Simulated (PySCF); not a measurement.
Gas-phase reaction: 2 CH3CF3 + C4H8 (cyclic) ⇌ 2 CH2CF2 + 2 C2H5F

Method: PySCF energies (xtb for GFN2) plus ideal-gas RRHO corrections (1 bar). † marks an energy on the PBE0/def2-TZVP geometry and frequencies; other levels use their own. MP2 freezes the core. 6-31G* has spherical d functions here. All species are closed-shell singlets. B3LYP is the form with VWN-RPA correlation. MP2 isn't extrapolated to the basis-set limit; its ΔH°(298 K) is 289.4 kJ in def2-SVP and 255.5 kJ in def2-TZVPP. The harmonic model lacks anharmonicity and excited electronic states, which grow with temperature; levels with a mode under 35 cm⁻¹ are left out. Internal rotation in CH3CF3, C2H5F is treated as a harmonic vibration of one conformer, which makes the entropy rough.

```tsv
level	ΔE electronic, kJ	ΔH°(298 K), kJ	ΔS°(298 K), J/K	ΔG°(1200 K), kJ
B3LYP/6-31G*	248	237	221	-25
B3LYP/def2-TZVP†	189	179	221	-83
GFN2-xTB	225	213	212	-39
HF/6-31G*	274	264	222	-1
M06-2X/def2-TZVP†	243	232	221	-30
MP2/def2-TZVPP†	266	256	221	-7
PBE/def2-TZVP†	217	206	221	-56
r2SCAN/def2-TZVP†	242	232	221	-31
LDA/def2-TZVP†	290	280	221	17
ωB97M-V/def2-TZVP†	249	239	221	-23
```
ΔH° is lowest at B3LYP/def2-TZVP† and highest at LDA/def2-TZVP†. No reference value is set beside these.
